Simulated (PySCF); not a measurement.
Si(H)(F)(vinyl)(NH2) (C2H6FNSi), SMILES C=C[SiH](N)F.

Coordinates come from a ωB97X-D3(BJ)/def2-SVP optimisation. This is a generated structure with no PubChem entry under its InChIKey; it may be hypothetical. The values are those of a single conformer.

The numbers are results of TDA-PBE/def2-SVPD (PySCF 2.14.0), not measurements.

Vertical excitations. Gas-phase values at a fixed geometry.

Q: List the lowest excited states. (An estimate is asked for; the answer gives what the named calculation found.)

A: 
| state | energy (eV) | λ (nm) | f | main pairs |
|---|---|---|---|---|
| S1 | 4.92 | 252 | 0.003 | HOMO→LUMO 99 % |
| S2 | 6.14 | 202 | 0.020 | HOMO−2→LUMO 91 % |
| S3 | 6.68 | 186 | 0.045 | HOMO→LUMO+1 91 % |
| S4 | 6.87 | 180 | 0.141 | HOMO−1→LUMO+1 44 %, HOMO−1→LUMO 24 %, HOMO−3→LUMO 13 %, HOMO→LUMO+1 7 % |
| S5 | 7.02 | 177 | 0.044 | HOMO→LUMO+2 59 %, HOMO−3→LUMO 15 %, HOMO−1→LUMO+1 14 % |
| S6 | 7.05 | 176 | 0.023 | HOMO−3→LUMO 62 %, HOMO→LUMO+2 21 %, HOMO−1→LUMO+1 10 % |
| S7 | 7.35 | 169 | 0.016 | HOMO−1→LUMO+2 98 % |
| S8 | 7.57 | 164 | 0.031 | HOMO→LUMO+3 75 % |
| S9 | 7.60 | 163 | 0.045 | HOMO−2→LUMO+1 73 % |
| S10 | 7.71 | 161 | 0.077 | HOMO−1→LUMO+3 44 %, HOMO−2→LUMO+1 23 %, HOMO−1→LUMO 10 %, HOMO−1→LUMO+1 7 % |
| T1 | 4.33 | 287 | 0 | HOMO−1→LUMO 93 % |
| T2 | 4.84 | 256 | 0 | HOMO→LUMO 97 % |
| T3 | 5.60 | 221 | 0 | HOMO−2→LUMO 98 % |
| T4 | 6.37 | 195 | 0 | HOMO→LUMO+1 98 % |
Triplets are in the Tamm–Dancoff approximation.
